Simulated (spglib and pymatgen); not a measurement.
Consider the following.

```yaml
crystal:
  lattice:
    - [7.32360, 0.00000, 0.00000]
    - [-3.66180, 6.34242, 0.00000]
    - [0.00000, 0.00000, 5.91162]
  atoms:
    - { symbol: Sm, position: [0.66667, 0.33333, 0.25000] }
    - { symbol: Sm, position: [0.33333, 0.66667, 0.75000] }
    - { symbol: Gd, position: [0.83440, 0.16560, 0.75000] }
    - { symbol: Gd, position: [0.16560, 0.83440, 0.25000] }
    - { symbol: Gd, position: [0.66880, 0.83440, 0.25000] }
    - { symbol: Gd, position: [0.33120, 0.16560, 0.75000] }
    - { symbol: Gd, position: [0.83440, 0.66880, 0.75000] }
    - { symbol: Gd, position: [0.16560, 0.33120, 0.25000] }
```

**Question.** Determine the space group and list the independent atoms.

**Answer.** Hexagonal, point group 6/mmm, Pearson symbol hP8; the primitive cell holds 8 atoms. Sites, in one of the equivalent choices of origin:

Space group P6₃/mmc (No. 194); a = 7.324 Å, b = 7.324 Å, c = 5.912 Å, α = 90.00°, β = 90.00°, γ = 120.00°

```json
[
 {"atom": "Sm", "site": "2d", "symmetry": "-6m2", "x": "0.6667", "y": "0.3333", "z": "0.2500"},
 {"atom": "Gd", "site": "6h", "symmetry": "mm2", "x": "0.1656", "y": "0.3312", "z": "0.2500"}
]
```

Structure: Materials Project mp-1005761, relaxed with DFT. (spglib and pymatgen; tolerance 0.01 Å.)
